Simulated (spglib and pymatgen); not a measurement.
TbMn6(Sn2Ge)2 structure problem

```
TbMn6(Sn2Ge)2
1.0
    5.34495     0.00000     0.00000
   -2.67247     4.62886     0.00000
    0.00000     0.00000     8.68672
Tb Mn Sn Ge
1 6 4 2
Direct
  0.00000   0.00000   0.00000
  0.50000   0.00000   0.23280
  0.50000   0.00000   0.76720
  0.50000   0.50000   0.23280
  0.50000   0.50000   0.76720
  0.00000   0.50000   0.23280
  0.00000   0.50000   0.76720
  0.33333   0.66667   0.50000
  0.66667   0.33333   0.50000
  0.00000   0.00000   0.33470
  0.00000   0.00000   0.66530
  0.33333   0.66667   0.00000
  0.66667   0.33333   0.00000
```

Give the reciprocal lattice vectors (with 2π) and the volume of the Brillouin zone.

rows in 1/Å:
```
1.1755  0.6787  0.0000
0.0000  1.3574  0.0000
0.0000  0.0000  0.7233
```

Zone volume 1.154 Å⁻³.

How many irreducible k-points remain of a Γ-centred 12×12×6 mesh, with time reversal?

76 of 864.

Coordinates from mp-1208494 of the Materials Project (computed, not measured). Worked out with spglib and pymatgen to 0.01 Å.
